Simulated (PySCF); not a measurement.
Gas-phase reaction: 2 SiF4 + 2 FO → Si2O2 + 5 F2

Method: PySCF energies plus ideal-gas RRHO corrections (1 bar). † marks an energy on the PBE0/def2-TZVP geometry and frequencies; other levels use their own. CCSD(T) freezes the core. 6-31G* has spherical d functions here. Open shells (unrestricted): FO (multiplicity 2, electronic degeneracy 4); the rest are closed-shell singlets. Spin-orbit splitting is ignored; it lowers the true energy and changes the entropy of FO. B3LYP is the form with VWN-RPA correlation. Si2O2: computed as isolated molecules; such fragments, hydroxides, amides, oligomers or adducts are transient or little studied in the gas. CCSD(T) isn't extrapolated to the basis-set limit; its ΔH°(298 K) is 2427.4 kJ in def2-SVP and 2560.7 kJ in def2-TZVPP. The harmonic model lacks anharmonicity and excited electronic states, which grow with temperature; levels with a mode under 35 cm⁻¹ are left out.

ΔH° and ΔS° at 298 K: B3LYP/6-31G* 2463 kJ, 281 J/K; BLYP/def2-TZVP† 2406 kJ, 279 J/K; CCSD(T)/def2-SVP† 2427 kJ, 279 J/K.

Task: With the heat capacities included, give log10 K (1 bar) at 600, 800, 1400, 2000, 2500 K from B3LYP/6-31G*, BLYP/def2-TZVP†, CCSD(T)/def2-SVP†.

Result: 
```json
[
 {"T (K)": "600", "B3LYP/6-31G*": "-199.8", "BLYP/def2-TZVP†": "-194.9", "CCSD(T)/def2-SVP†": "-196.8"},
 {"T (K)": "800", "B3LYP/6-31G*": "-146.3", "BLYP/def2-TZVP†": "-142.6", "CCSD(T)/def2-SVP†": "-144.0"},
 {"T (K)": "1400", "B3LYP/6-31G*": "-77.6", "BLYP/def2-TZVP†": "-75.5", "CCSD(T)/def2-SVP†": "-76.3"},
 {"T (K)": "2000", "B3LYP/6-31G*": "-50.2", "BLYP/def2-TZVP†": "-48.8", "CCSD(T)/def2-SVP†": "-49.4"},
 {"T (K)": "2500", "B3LYP/6-31G*": "-37.5", "BLYP/def2-TZVP†": "-36.4", "CCSD(T)/def2-SVP†": "-36.9"}
]
```
